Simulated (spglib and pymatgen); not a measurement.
Rb₂Mo₃SeO₁₂: a form to analyse

A powder of Rb₂Mo₃SeO₁₂ is hexagonal.

Simulated powder pattern, Cu Kα1, λ = 1.54056 Å (kinematic, ideal powder, no thermal factors, no anomalous dispersion; the 18 strongest lines at most, above 1 %, up to 2θ = 90°):

| 2θ (°) | I/Imax (%) |
|---|---|
| 14.00 | 11 |
| 14.71 | 25 |
| 15.83 | 17 |
| 26.30 | 45 |
| 28.22 | 14 |
| 28.59 | 100 |
| 29.20 | 81 |
| 29.68 | 22 |
| 31.97 | 13 |
| 32.95 | 13 |
| 44.10 | 14 |
| 45.59 | 22 |
| 47.46 | 26 |
| 49.96 | 31 |
| 54.13 | 13 |
| 57.33 | 20 |
| 59.19 | 13 |
| 69.93 | 12 |

### Question
Index the lines and give the lattice centring and cell parameters.

### Answer
Centring P, a = b = 7.2966 Å, c = 12.0307 Å, α = β = 90.00°, γ = 120.00°. Lines: 14.00° (1 0 -1 0), 14.71° (0002), 15.83° (1 0 -1 1), 26.30° (1 0 -1 3), 28.22° (2 0 -2 0), 28.59° (1 1 -2 2), 29.20° (2 0 -2 1), 29.68° (0004), 31.97° (2 0 -2 2), 32.95° (1 0 -1 4), 44.10° (2 1 -3 3)+(1 2 -3 3), 45.59° (3 0 -3 2), 47.46° (2 0 -2 5), 49.96° (2 2 -4 0), 54.13° (2 0 -2 6), 57.33° (3 1 -4 3)+(1 3 -4 3), 59.19° (2 2 -4 4), 69.93° (1 4 -5 2)+(4 1 -5 2). The structure behind the pattern has space group P6₃ (No. 173); the lines alone need not fix it.

Coordinates from mp-1198721 of the Materials Project (computed, not measured). (spglib and pymatgen; tolerance 0.01 Å.)
